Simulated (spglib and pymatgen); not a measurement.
Space group P2₁/c (No. 14); a = 8.769 Å, b = 5.435 Å, c = 11.851 Å, α = γ = 90.00°, β = 117.66°

```json
[
 {"atom": "Dy", "site": "4e", "symmetry": "1", "x": "0.1865", "y": "0.7388", "z": "0.2646"},
 {"atom": "Pt", "site": "4e", "symmetry": "1", "x": "0.2717", "y": "0.2426", "z": "0.0428"},
 {"atom": "F", "site": "4e", "symmetry": "1", "x": "0.2946", "y": "0.0643", "z": "0.4133"},
 {"atom": "F", "site": "4e", "symmetry": "1", "x": "0.7233", "y": "0.0633", "z": "0.0414"},
 {"atom": "F", "site": "4e", "symmetry": "1", "x": "0.5212", "y": "0.2273", "z": "0.1410"},
 {"atom": "F", "site": "4e", "symmetry": "1", "x": "0.0220", "y": "0.2545", "z": "0.4492"},
 {"atom": "F", "site": "4e", "symmetry": "1", "x": "0.2757", "y": "0.5411", "z": "0.1344"},
 {"atom": "F", "site": "4e", "symmetry": "1", "x": "0.2549", "y": "0.0566", "z": "0.1768"},
 {"atom": "F", "site": "4e", "symmetry": "1", "x": "0.0351", "y": "0.4040", "z": "0.2318"}
]
```

**Question.** Do the factor-group analysis of the Γ-point phonons.

**Answer.** Point group 2/m, 36 atoms in the primitive cell, 108 modes. Γ = 27Ag + 27Bg + 27Au + 27Bu. Acoustic: Au + 2Bu. IR active: 26Au + 25Bu. Raman active: 27Ag + 27Bg. Silent: none. (Labels as in phonopy's character tables, standard setting.)

Structure: Materials Project mp-17160, relaxed with DFT. Analysis: spglib and pymatgen, 0.01 Å.
